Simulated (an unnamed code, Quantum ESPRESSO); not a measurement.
## LaPd (P1, 4 atoms in the cell) computed with different codes at matched settings

Self-consistent single point.

```xyz
4
Lattice="1.9930 -5.5171 0.0000 1.9930 5.5171 0.0000 0.0000 0.0000 4.6583" Properties=species:S:1:pos:R:3 pbc="T T T"
La     1.9582    -4.0224     3.5105
La     1.9922     4.0027     1.1365
Pd     2.0221    -0.9961     3.4830
Pd     1.9993     1.0158     1.1867
```

Shared settings, as the unnamed code writes them: kpoints.mp_grid.grid = 5 5 4; scf.occupations.method = gaussian; scf.occupations.width = 0.05 eV. Potentials and cutoffs stand in the table.

```csv
code,model,pressure (GPa),largest force (eV/Å),cutoff
Quantum ESPRESSO,"LDA (PZ), GBRV 1.5 ultrasoft (LDA) pseudopotentials",-5.29,0.264,40 Ry
unnamed code,"LDA (PW92), PAW files made with PBE",-5.42,0.262,default
```

Size of the force on each atom (eV/Å): Sizes of forces hide their directions.

| code | La1 | La2 | Pd3 | Pd4 |
|---|---|---|---|---|
| Quantum ESPRESSO | 0.211 | 0.264 | 0.170 | 0.240 |
| unnamed code | 0.212 | 0.262 | 0.165 | 0.231 |

On the unnamed code's run: spin polarisation is off.

The spread over the programs that give each value: pressure within 0.13 GPa; largest force within 0.002 eV/Å.

The unnamed code's pressure is given at a fixed set of plane waves, as the other plane-wave codes print theirs. The same LDA comes in different parametrisations, which differ slightly.

The shared mesh is coarse (it stands for a supercell whose shortest vector is 19 Å), so the values are not converged in it.

The starting cell comes from a database of computed structures (which also holds hypothetical and non-ambient phases and stackings), without a prior relaxation at this level. Its atoms were displaced at random from the sites of space group no. 63.

Keys are those of the unnamed code.
